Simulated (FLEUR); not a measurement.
Worked example: self-consistent single point of ZnF2 (P4_2/mnm, 6 atoms in the cell) in FLEUR.

Method of the run: PBE, all-electron FLAPW (FLEUR), scalar-relativistic valence.

The change in words: lattice scaled by 0.98. Reference geometry:
```
ZnF2
1.0
    4.70000     0.00000     0.00000
    0.00000     4.70000     0.00000
    0.00000     0.00000     3.13000
Zn F
2 4
Direct
  0.00000   0.00000   0.00000
  0.50000   0.50000   0.50000
  0.30300   0.30300   0.00000
  0.80300   0.19700   0.50000
  0.19700   0.80300   0.50000
  0.69700   0.69700   0.00000
```

Reference input (self-consistent single point, DFT, PBE, all-electron FLAPW (FLEUR), scalar-relativistic valence): Kmax = 4.8 1/bohr; GmaxXC = 19.2 1/bohr; xcFunctional = pbe; jspins = 1; l_soc = F; mode = hist; fermiSmearingEnergy = 0.00036749 Htr; mesh (inpgen div1-3) = 5 5 7; inpgen gamma flag = false; Gmax = 19.2 1/bohr; numbands = 0; maxIterBroyd = 15. This run's input differs from it in these lines:

```diff
@@ -3,5 +3,5 @@
 &input film=f /
-4.7000000000 0.0000000000 0.0000000000
-0.0000000000 4.7000000000 0.0000000000
-0.0000000000 0.0000000000 3.1300000000
+4.6060000000 0.0000000000 0.0000000000
+0.0000000000 4.6060000000 0.0000000000
+0.0000000000 0.0000000000 3.0674000000
 1.8897261246
@@ -47,5 +47,5 @@
          <bravaisMatrix>
-            <row-1>    8.8817127856199996     0.0000000000000000     0.0000000000000000</row-1>
-            <row-2>    0.0000000000000000     8.8817127856199996     0.0000000000000000</row-2>
-            <row-3>    0.0000000000000000     0.0000000000000000     5.9148427699979997</row-3>
+            <row-1>    8.7040785299075996     0.0000000000000000     0.0000000000000000</row-1>
+            <row-2>    0.0000000000000000     8.7040785299075996     0.0000000000000000</row-2>
+            <row-3>    0.0000000000000000     0.0000000000000000     5.7965459145980400</row-3>
          </bravaisMatrix>
```

Output, abridged:

```
 Iteration:     1   Distance:      16.94132834 me/bohr^3
 Iteration:     2   Distance:      15.01118532 me/bohr^3
 Iteration:     3   Distance:       7.99999222 me/bohr^3
 Iteration:     4   Distance:       4.16813276 me/bohr^3
 Iteration:     5   Distance:       2.82319816 me/bohr^3
   [... 8 lines left out ...]
 Iteration:    14   Distance:       0.00021859 me/bohr^3
 Iteration:    15   Distance:       0.00002431 me/bohr^3
 Iteration:    16   Distance:       0.00002026 me/bohr^3
 Iteration:    17   Distance:       0.00000775 me/bohr^3
 Reset of history
 Run finished successfully
 Stop message:
   Structural relaxation: new displacements generated

[file out, last iteration]
             iter=     18
[...]
          total density-effective poten   -6.3105186485E+03
          total charge density-energy d   -1.8514664930E+02
 Updated energy parameters for spin:           1
[...]
 fermi energy and band-weighting factors:

[...]
FERMIE:
          first approx. to ef    (T=0)  :   0.104966 htr   (energy of the highest occ. eigenvalue)
          number of occ. states  (T=0)  :        624
          first approx. to seigv (T=0)  :  -6.096240 htr
          sum of weights of occ. states :  26.000000
          sum of semicore charge        :   0.000000 e
FERHIS:  Fermi-Energy by histogram:
          bandgap                     :   0.139105 htr
   [... lines left out ...]
          charge neutrality (T=0)     :   0.000000    (zero if the highest occ. eigenvalue is "entirely" occupied)
 Direct bandgap for spin            1 :   0.13910461288829890       Htr
 ---->    free energy=                     -3991.8888874358 htr
   [... lines left out ...]
      extrapolation for T->0
 ---->    total electron energy=           -3991.8888874358 htr
 ***** TOTAL FORCES ON ATOMS *****
 TOTAL FORCE FOR ATOM TYPE=  1  X=  0.000   Y=  0.000   Z=  0.000
                       FX_TOT= 0.000000 FY_TOT= 0.000000 FZ_TOT= 0.000000
 TOTAL FORCE FOR ATOM TYPE=  2  X=  2.637   Y=  2.637   Z=  0.000
                       FX_TOT=-0.001075 FY_TOT=-0.001075 FZ_TOT= 0.000000
```

The run converged in 17 iterations. FLEUR gives forces in its relaxation mode, with a further iteration, so its stop message speaks of a relaxation. 

The starting cell has typed, rounded lattice constants, without a prior relaxation at this level. For this run, on top of that: lattice scaled by 0.98. Values depend on the basis (sphere radii, cutoffs, local orbitals), which need not be converged.

These are the values that this program gave, and no reference: the default basis lacks the next d shell.

Cost on one core of a shared machine: roughly 3 min.
